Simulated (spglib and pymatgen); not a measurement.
# RhI$_{3}$ in C2/m

```cif
data_I12Rh4
_chemical_formula_sum 'Rh4 I12'
_space_group_name_H-M_alt 'C2/m'
_space_group_IT_number 12
_space_group_name_Hall '-C 2y'
_cell_length_a 6.86630
_cell_length_b 11.89257
_cell_length_c 7.10846
_cell_angle_alpha 90.000
_cell_angle_beta 107.147
_cell_angle_gamma 90.000
loop_
_space_group_symop_operation_xyz
  'x, y, z'
  '-x, -y, -z'
  '-x, y, -z'
  'x, -y, z'
  'x+1/2, y+1/2, z'
  '-x+1/2, -y+1/2, -z'
  '-x+1/2, y+1/2, -z'
  'x+1/2, -y+1/2, z'
loop_
_atom_site_label
_atom_site_type_symbol
_atom_site_symmetry_multiplicity
_atom_site_Wyckoff_symbol
_atom_site_fract_x
_atom_site_fract_y
_atom_site_fract_z
_atom_site_occupancy
Rh1 Rh 4 g 0.00000 0.16664 0.00000 1
I1 I 8 j 0.24576 0.32162 0.22200 1
I2 I 4 i 0.21176 0.00000 0.22285 1
```

Task: Decompose the zone-centre vibrations into irreducible representations and say which are IR or Raman active.

Result: Point group 2/m, 8 atoms in the primitive cell, 24 modes. Γ = 6Ag + 6Bg + 5Au + 7Bu. Acoustic: Au + 2Bu. IR active: 4Au + 5Bu. Raman active: 6Ag + 6Bg. Silent: none. (Labels as in phonopy's character tables, standard setting.)

Structure: Materials Project mp-1206891, relaxed with DFT. Analysis: spglib and pymatgen, 0.01 Å.
